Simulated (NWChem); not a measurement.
Species: C4H10B, doublet; SMILES CC[B]CC

```xyz
15

C     -0.0092     2.5771    -0.0109
C     -0.3557     1.0922     0.0159
B      0.7934     0.0462    -0.0066
C      0.7217    -1.5099     0.0035
C     -0.6584    -2.1706    -0.0084
H      0.6195     2.8534     0.8493
H      0.5581     2.8357    -0.9180
H     -0.9082     3.2132     0.0137
H     -0.9658     0.8440     0.9108
H     -1.0268     0.8259    -0.8285
H      1.3080    -1.8381     0.8850
H      1.3385    -1.8671    -0.8442
H     -1.2305    -1.8934    -0.9079
H     -1.2594    -1.8669     0.8632
H     -0.5898    -3.2701     0.0089
```
Atoms are numbered in this order, from 1.

All runs: NWChem. Pople sets run with spherical d functions. Spin-unrestricted. Medium grid unless said otherwise, to which SCAN and Minnesota functionals are sensitive. Structure relaxed at the PBE0/def2-SVP, spin-unrestricted level. No frequency run checked for a minimum. No stability test was run on the SCF state. Level r2SCAN/6-31G*: single points from the atomic guess with DIIS by default; each run changes one setting, and all converged runs end within 0.3 mHa of each other.

| setting | SCF iterations |
|---|---|
| defaults | 7 |
| core-Hamiltonian guess | 12 |
| DIIS on 20 Fock matrices | 7 |
| 70 % damping for 30 cycles | 29 |
| no DIIS, 40 % damping | 14 |
| no level shifting | 7 |
